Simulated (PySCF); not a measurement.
C4H5BO2, SMILES O1B(C(=O)C1)C=C.

Geometry optimised at PBE-D3(BJ)/def2-SVP. The structure was generated by enumeration, and PubChem lists no compound with its InChIKey, so it may never have been made. One conformer was computed; it need not be the lowest.

All values below come from PBE/def2-TZVP (PySCF).

Symmetry labels are those of the subgroup Cs that the program uses (full group Cs).

Computed valence orbital energies around the gap with their symmetry:
```csv
orbital,symmetry,energy (eV)
HOMO−7,A',-10.44
HOMO−6,A',-9.92
HOMO−5,A",-9.52
HOMO−4,A',-8.67
HOMO−3,A',-8.35
HOMO−2,A",-8.34
HOMO−1,A",-7.23
HOMO,A',-5.54
LUMO,A",-3.35
LUMO+1,A",-1.85
LUMO+2,A',0.35
LUMO+3,A',0.52
```
